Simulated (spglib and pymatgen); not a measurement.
Simulated powder pattern, Cu Kα1, λ = 1.54056 Å (kinematic, ideal powder, no thermal factors, no anomalous dispersion; the 14 strongest lines at most, above 1 %, up to 2θ = 90°):

```tsv
2θ (°)	I/Imax (%)
35.44	28
38.41	100
38.52	32
40.51	76
40.85	79
43.29	71
45.10	53
45.41	25
65.61	20
67.31	17
67.71	18
67.94	20
71.04	19
88.75	14
```

Problem. Pick the candidate that matches the pattern.
(A) Nb4Co2C, Fd-3m, origin choice 1 (No. 227), a = b = c = 11.6876 Å, α = β = γ = 90.00°
(B) Nb4CoP, P4/mcc (No. 124), a = b = 6.1536 Å, c = 5.0321 Å, α = β = γ = 90.00°
(C) Nb9Co4Ge, I4/mcm (No. 140), a = b = 13.2083 Å, c = 5.0610 Å, α = β = γ = 90.00°
(D) NbFeGe, Ima2 (No. 46), a = 7.1082 Å, b = 11.2589 Å, c = 6.5675 Å, α = β = γ = 90.00°

Solution. C, Nb9Co4Ge, I4/mcm (No. 140), a = b = 13.2083 Å, c = 5.0610 Å, α = β = γ = 90.00°

Other candidates: Nb4CoP, DFT-relaxed, Materials Project mp-21447; Nb4Co2C, DFT-relaxed, Materials Project mp-1193683; NbFeGe, DFT-relaxed, Materials Project mp-1190207.

Structure: Materials Project mp-505764, relaxed with DFT. By spglib and pymatgen, symprec 0.01 Å.
